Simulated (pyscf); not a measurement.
Optimised with ωB97X-D3(BJ)/def2-SVP in PySCF.

**Question.** Estimate the classical barrier height and the reaction energy of O=MoH(=O)–SiH₃ + H₃Si–Cl -> O=Mo(=O)(SiH₃)–Cl + SiH₄ at ωB97M-D3(BJ)/def2-TZVP. The step runs on the singlet surface, breaks H–Mo, Cl–Si and forms Cl–Mo, H–Si; take the separated reactants as zero.

**Answer.** ΔE‡ = 0.2 kcal/mol, ΔE = -16.4 kcal/mol. Zero-point energy shifts the barrier by +1.5 kcal/mol. It is a four-centre exchange, with an imaginary mode of 317i cm⁻¹. On the reactant side the descent ends in an adduct with a Cl–Mo contact, 15.3 kcal/mol under the separated species and 7.8 kcal/mol under the saddle at ωB97X-D3(BJ)/def2-TZVP. What is counted as formed (Cl–Mo) is already present as a longer contact in the reactant adduct; forming that adduct is a step of its own. At ωB97X-D3(BJ)/def2-TZVP the barrier from the zero used here is -7.5 kcal/mol. One saddle was located; it need not be the lowest between these sides. Elements past Kr carry the def2 core potentials, without spin-orbit coupling.
